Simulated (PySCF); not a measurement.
Lowest singlet excitation (eV) of eight silicon and germanium compounds: TDA-PBE beside TDA-B3LYP, computed with PySCF for isolated molecules in the bases named; differences from unrounded values. The eight are the first of their class met in an unordered collection, after screening for sound electronic states; none was chosen by its value. Each molecule has one DFT geometry for both levels.

| molecule | basis | TDA-B3LYP | TDA-PBE | difference |
|---|---|---|---|---|
| Ge(H)2(F)(Et) (C2H7FGe), SMILES [F][GeH2][CH2]C | def2-SVPD | 7.07 | 6.59 | -0.48 |
| C2H7NSi2, SMILES N[Si@@H]1C=C[SiH2]1 | def2-SVPD | 4.85 | 4.20 | -0.65 |
| C4H11NSi, SMILES C(/C(C)=C\[SiH3])N | def2-SVPD | 5.52 | 4.67 | -0.84 |
| C₂H₅ClO₂Si, SMILES C=C(Cl)[SiH](O)O | def2-SVPD | 5.98 | 5.30 | -0.68 |
| CH7NOSi2, SMILES N1[SiH2]O[SiH2]C1 | def2-SVPD | 5.56 | 4.82 | -0.75 |
| C3H6O2Si, SMILES O=C1[C@@H](C)O[SiH2]1 | def2-SVPD | 3.31 | 3.18 | -0.13 |
| CH5F3Si2, SMILES FC([SiH3])(F)[SiH2]F | def2-SVPD | 6.11 | 5.40 | -0.71 |
| C3H11FSi2, SMILES CC(C)[SiH2][SiH2]F | def2-SVPD | 5.95 | 5.48 | -0.48 |

TDA-PBE lies below TDA-B3LYP in 8 and above it in 0 of the eight; the mean signed difference is -0.59 and the largest -0.84 eV.
